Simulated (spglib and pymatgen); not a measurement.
Space group Cmcm (No. 63); a = 4.0622 Å, b = 10.1966 Å, c = 6.6192 Å, α = β = γ = 90.00°

```csv
atom,site,symmetry,x,y,z
Tb,4c,m2m,0.0000,0.5678,0.2500
Ga,8f,m..,0.0000,0.1501,0.5547
Ni,4c,m2m,0.0000,0.2883,0.2500
```

Q: List the strongest reflections for Cu Kα radiation (λ = 1.54184 Å).

A: Simulated powder pattern, Cu Kα, λ = 1.54184 Å (kinematic, ideal powder, no thermal factors, no anomalous dispersion; the 30 strongest lines at most, above 1 %, up to 2θ = 90°):

```
2θ (°)  d (Å)  I/Imax (%)    hkl
------  -----  ----------  -----
22.01   4.039         5.5  (021)
23.58   3.774          15  (110)
26.94   3.310          13  (002)
27.20   3.278         7.0  (111)
32.25   2.776         8.7  (022)
34.40   2.607          22  (130)
35.21   2.549         5.4  (040)
36.10   2.488         100  (112)
37.07   2.425          85  (131)
37.82   2.379          49  (041)
44.23   2.048          12  (132)
44.61   2.031          37  (200)
44.76   2.025          23  (023)
44.88   2.020         6.0  (042)
47.75   1.905         8.4  (113)
54.49   1.684          15  (133)
55.05   1.668         5.3  (043)
55.53   1.655         8.8  (004)
59.88   1.545          25  (241)
61.15   1.515         8.6  (114)
61.32   1.512          11  (062)
65.04   1.434          15  (223)
66.55   1.405          18  (153)
68.42   1.371          19  (170)
73.87   1.283         7.3  (204)
76.60   1.244          11  (312)
77.19   1.236         9.6  (331)
78.94   1.213          10  (262)
81.56   1.180          11  (135)
82.02   1.175         7.6  (045)
```

The structure is the DFT-relaxed one (GGA, GGA+U or r2SCAN) of Materials Project entry mp-1079552. By spglib and pymatgen, symprec 0.01 Å.
